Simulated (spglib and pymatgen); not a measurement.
Space group Cmmm (No. 65); a = 4.058 Å, b = 21.470 Å, c = 4.075 Å, α = β = γ = 90.00°

```tsv
atom	site	symmetry	x	y	z
Dy	4j	m2m	0.5000	0.3314	0.5000
Ni	4i	m2m	0.0000	0.3896	0.0000
Ge	4i	m2m	0.0000	0.2837	0.0000
Ge	4j	m2m	0.5000	0.0574	0.5000
Ge	4i	m2m	0.0000	0.0575	0.0000
```

Generate every atomic position in the conventional cell.

20 atoms, in fractional coordinates:

```csv
atom,x,y,z
Dy,0.0000,0.1686,0.5000
Dy,0.0000,0.8314,0.5000
Dy,0.5000,0.3314,0.5000
Dy,0.5000,0.6686,0.5000
Ni,0.0000,0.3896,0.0000
Ni,0.0000,0.6104,0.0000
Ni,0.5000,0.1104,0.0000
Ni,0.5000,0.8896,0.0000
Ge,0.0000,0.2837,0.0000
Ge,0.0000,0.7163,0.0000
Ge,0.5000,0.2163,0.0000
Ge,0.5000,0.7837,0.0000
Ge,0.0000,0.4426,0.5000
Ge,0.0000,0.5574,0.5000
Ge,0.5000,0.0574,0.5000
Ge,0.5000,0.9426,0.5000
Ge,0.0000,0.0575,0.0000
Ge,0.0000,0.9425,0.0000
Ge,0.5000,0.4425,0.0000
Ge,0.5000,0.5575,0.0000
```

Structure: Materials Project mp-1087478, relaxed with DFT. Worked out with spglib and pymatgen to 0.01 Å.
